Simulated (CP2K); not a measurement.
Band structure of TaTi (P1, 2 atoms in the cell).

```yaml
crystal:
  lattice:
    - [2.81865, 0.00000, 0.00000]
    - [-0.92676, 2.66193, 0.00000]
    - [0.00000, 0.00000, 4.68413]
  atoms:
    - { symbol: Ti, position: [0.49206, 0.48269, 0.49933] }
    - { symbol: Ta, position: [0.00794, 0.01731, 0.00068] }
```

Method: PBEsol, GPW, DZVP-MOLOPT-SR-GTH basis, GTH-PBE potentials (GTH_POTENTIALS) run with CP2K 2026.2.

Settings: CUTOFF = 600 Ry; REL_CUTOFF = 40 Ry; SMEAR/METHOD = GAUSSIAN; SIGMA = 0.2 eV; KPOINTS/SCHEME = MACDONALD 8 8 5 0.0625 0.0625 0; XC_FUNCTIONAL = PBE:PBESOL; Ti/BASIS_SET = DZVP-MOLOPT-SR-GTH; Ti/POTENTIAL = GTH-PBE-q12; Ta/BASIS_SET = DZVP-MOLOPT-SR-GTH; Ta/POTENTIAL = GTH-PBE-q13; METHOD = GPW; EPS_DEFAULT = 1e-11; EXTRAPOLATION = USE_GUESS; NGRIDS = 5.

The starting cell comes from a database of computed structures (which also holds hypothetical and non-ambient phases and stackings), without a prior relaxation at this level. Its atoms were displaced at random from the sites of space group no. 65. Spin-orbit coupling is off. Spin polarisation is off. Values carry the incompleteness of an atom-centred basis. The potentials were made for another functional than the one used.

Levels in eV from the Fermi level, bands 9 to 14:
```csv
point,9,10,11,12,13,14
Γ,-7.13,-3.47,-1.07,0.79,0.86,1.05
X,-2.62,-2.37,-2.18,-1.11,0.34,2.91
S,-3.23,-1.71,-1.67,-0.73,-0.52,0.06
R,-3.72,-3.42,-1.22,-0.64,1.18,1.61
A,-1.88,-1.71,-1.19,-0.87,-0.72,-0.68
Z,-5.82,-4.04,-0.62,-0.21,0.17,0.34
Y,-3.83,-3.04,-2.68,-0.84,1.49,3.00
X1,-2.62,-2.37,-2.18,-1.11,0.34,2.91
A1,-1.88,-1.71,-1.19,-0.87,-0.72,-0.68
T,-3.16,-2.06,-1.60,-0.94,1.08,1.12
```

Bands cross the Fermi level along this path, so the cell is metallic at this level.

Higher empty bands are left out: an atom-centred basis made for the valence describes them poorly.
